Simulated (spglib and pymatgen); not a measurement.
MnCu2SnSe4 in I-42m

Space group I-42m (No. 121); a = 5.795 Å, b = 5.795 Å, c = 11.483 Å, α = 90.00°, β = 90.00°, γ = 90.00°

```csv
atom,site,symmetry,x,y,z
Mn,2a,-42m,0.0000,0.0000,0.0000
Cu,4d,-4..,0.0000,0.5000,0.2500
Sn,2b,-42m,0.0000,0.0000,0.5000
Se,8i,..m,0.2581,0.2581,0.3640
```

Task: Generate every atomic position in the conventional cell.

Result: 16 atoms, in fractional coordinates:

| atom | x | y | z |
|---|---|---|---|
| Mn | 0.0000 | 0.0000 | 0.0000 |
| Mn | 0.5000 | 0.5000 | 0.5000 |
| Cu | 0.0000 | 0.5000 | 0.2500 |
| Cu | 0.0000 | 0.5000 | 0.7500 |
| Cu | 0.5000 | 0.0000 | 0.2500 |
| Cu | 0.5000 | 0.0000 | 0.7500 |
| Sn | 0.0000 | 0.0000 | 0.5000 |
| Sn | 0.5000 | 0.5000 | 0.0000 |
| Se | 0.2419 | 0.2419 | 0.8640 |
| Se | 0.2419 | 0.7581 | 0.1360 |
| Se | 0.2581 | 0.2581 | 0.3640 |
| Se | 0.2581 | 0.7419 | 0.6360 |
| Se | 0.7419 | 0.2581 | 0.6360 |
| Se | 0.7419 | 0.7419 | 0.3640 |
| Se | 0.7581 | 0.2419 | 0.1360 |
| Se | 0.7581 | 0.7581 | 0.8640 |

Coordinates from mp-22400 of the Materials Project (computed, not measured). Analysis: spglib and pymatgen, 0.01 Å.
